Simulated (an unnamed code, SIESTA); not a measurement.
TiP4W3 (P1, 8 atoms in the cell) computed with different codes at matched settings

Self-consistent single point.

```
CELL_PARAMETERS angstrom
      5.75230     0.00000     0.00000
      0.00000     3.28020     0.00000
     -0.02049     0.00000     6.29905
ATOMIC_POSITIONS crystal
  Ti 0.51146 0.49588 0.69697
  P  0.68463 0.49597 0.06738
  P  0.19430 0.49915 0.43539
  P  0.30587 0.00284 0.93062
  P  0.82093 0.99606 0.56276
  W  0.00384 0.50342 0.80659
  W  0.48851 0.01128 0.31413
  W  0.99047 0.99540 0.18613
```

Shared settings, as the unnamed code writes them: kpoints.mp_grid.grid = 3 5 3; magnetization.spin_orbit = true; scf.occupations.method = gaussian; scf.occupations.width = 0.272 eV. Potentials and cutoffs stand in the table.

```tsv
code	model	pressure (GPa)	largest force (eV/Å)	cutoff
SIESTA	GGA PBEsol with spin-orbit coupling, numerical atomic orbitals TZP, PseudoDojo PBEsol fully relativistic norm-conserving potentials (rewritten from UPF to PSML)	–	0.708	grid 400 Ry
unnamed code	PBEsol with spin-orbit coupling, PAW files made with PBE	-6.39	0.752	default
```

Size of the force on each atom (eV/Å): Sizes of forces hide their directions.

| code | Ti1 | P2 | P3 | P4 | P5 | W6 | W7 | W8 |
|---|---|---|---|---|---|---|---|---|
| SIESTA | 0.704 | 0.524 | 0.339 | 0.140 | 0.701 | 0.590 | 0.708 | 0.335 |
| unnamed code | 0.613 | 0.528 | 0.307 | 0.150 | 0.752 | 0.669 | 0.727 | 0.353 |

A dash marks a value that a program does not give, or that is left out as unsure.

The spread over the programs that give each value: largest force within 0.044 eV/Å.

SIESTA uses small atom-centred bases, whose incompleteness enters pressures, forces and empty levels differently from a plane-wave cutoff.

The shared mesh is coarse (it stands for a supercell whose shortest vector is 16 Å), so the values are not converged in it.

The starting cell comes from a database of computed structures (which also holds hypothetical and non-ambient phases and stackings), without a prior relaxation at this level. Its atoms were displaced at random from the sites of space group no. 6.

Keys are those of the unnamed code.
